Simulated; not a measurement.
Worked sum: formation energy of ScCo (CsCl type, Pm-3m) from the elements

This concerns the formation energy of ScCo (CsCl type, Pm-3m) from the elements. Reaction: Sc (hcp) + Co (hcp) → ScCo (CsCl type). A negative value means that the right-hand side lies lower. The value is per atom of the solid.

ScCo (CsCl type, Pm-3m), 2 atoms in the cell; this is a cell whose start was taken from, or built on, an entry of a structure database, and that this text hasn't matched to a measured one; spin state with PBE: net moment 0.1 μB a cell. Conventional cell: a = 3.1201 Å, b = 3.1201 Å, c = 3.1201 Å, α = 90.00°, β = 90.00°, γ = 90.00°.

Co (hcp, P6₃/mmc), 2 atoms in the cell; spin state with PBE: parallel moments, net moment 3.2 μB a cell.

The program with PAW potentials; structures come from PBE relaxations, nuclei static, no net charge. The program runs with its default PAW set. Other levels take these structures. The lattices are those relaxed with PBE, so at other levels the solids can be strained, which adds to the spread. A dispersion term (D3(BJ), or D4 for r2SCAN) was computed beside these levels and is taken off wherever the name lacks it. The PAW files were made for PBE and serve at the other functionals too. Space groups of crystals are read within 0.01 Å. No search over spin orders was made beyond those shown. Small moments in a metal shrink under a smearing of 0.1 eV, so the spin state is less sure. Where moments are parallel, another order may lie lower.

Total energies of the cells in eV, at zero smearing width. They compare only within one column; the weights balance every element.

| cell | atoms | weight | PBE | RPBE |
|---|---|---|---|---|
| ScCo (CsCl type) | 2 | +2 | -7262.67223 | -7271.83253 |
| Sc (hcp) | 2 | −1 | -4271.62071 | -4280.30666 |
| Co (hcp) | 2 | −1 | -10252.30278 | -10262.06745 |

PBE: 2 × (-7262.67223) − (-4271.62071) − (-10252.30278) = -1.421 eV; dividing by 4 atoms gives -0.36 eV/atom.

RPBE: 2 × (-7271.83253) − (-4280.30666) − (-10262.06745) = -1.291 eV; dividing by 4 atoms gives -0.32 eV/atom.

What follows from the PBE value: A formula unit of ScCo has 2 atoms, so it forms with -0.3552 × 2 = -0.710 eV, or -68.5 kJ/mol at 96.485 kJ/mol per eV.
